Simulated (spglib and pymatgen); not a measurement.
```cif
data_As4Ba2Cu4
_chemical_formula_sum 'Ba2 Cu4 As4'
_space_group_name_H-M_alt 'I4/mmm'
_space_group_IT_number 139
_space_group_name_Hall '-I 4 2'
_cell_length_a 4.23319
_cell_length_b 4.23319
_cell_length_c 11.66683
_cell_angle_alpha 90.000
_cell_angle_beta 90.000
_cell_angle_gamma 90.000
loop_
_atom_site_label
_atom_site_type_symbol
_atom_site_symmetry_multiplicity
_atom_site_Wyckoff_symbol
_atom_site_fract_x
_atom_site_fract_y
_atom_site_fract_z
_atom_site_occupancy
Ba1 Ba 2 a 0.00000 0.00000 0.00000 1
Cu1 Cu 4 d 0.00000 0.50000 0.25000 1
As1 As 4 e 0.00000 0.00000 0.35686 1
```

### Question
Decompose the zone-centre vibrations into irreducible representations and say which are IR or Raman active.

### Answer
Point group 4/mmm, 5 atoms in the primitive cell, 15 modes. Γ = A1g + B1g + 2Eg + 3A2u + 3Eu. Acoustic: A2u + Eu. IR active: 2A2u + 2Eu. Raman active: A1g + B1g + 2Eg. Silent: none. (Labels as in phonopy's character tables, standard setting.)

Coordinates from mp-9247 of the Materials Project (computed, not measured). By spglib and pymatgen, symprec 0.01 Å.
